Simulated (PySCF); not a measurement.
Gas-phase reaction: GeF₂ + 2 H₂ = GeH₄ + 2 F

Computed with PySCF (xtb for GFN2) and rigid-rotor harmonic-oscillator thermochemistry at 1 bar. † marks an energy on the PBE0/def2-TZVP geometry and frequencies; other levels use their own. CCSD(T) freezes the core. 6-31G* has spherical d functions here. Open shells (unrestricted): F (multiplicity 2); the rest are closed-shell singlets. GFN2 has no spin-polarisation term. Spin-orbit splitting is ignored; it lowers the true energy and changes the entropy of F. B3LYP is the form with VWN-RPA correlation. Ge: all electrons, no relativistic terms. CCSD(T) isn't extrapolated to the basis-set limit.

| level | ΔH°(298 K), kJ |
|---|---|
| B3LYP/6-31G* | 762 |
| BLYP/def2-TZVP† | (withheld) |
| CCSD(T)/def2-TZVPP† | 725 |
| GFN2-xTB | 854 |
| M06-2X/def2-TZVP† | (withheld) |
| PBE/def2-TZVP† | (withheld) |
| PBE0/def2-QZVP† | 731 |
| PBE0/def2-SVP† | (withheld) |
| LDA/def2-TZVP† | 886 |

### Question
Fill in the missing entries.

### Answer

- BLYP/def2-TZVP†, ΔH°(298 K), kJ: 817
- M06-2X/def2-TZVP†, ΔH°(298 K), kJ: 787
- PBE/def2-TZVP†, ΔH°(298 K), kJ: 801
- PBE0/def2-SVP†, ΔH°(298 K), kJ: 697
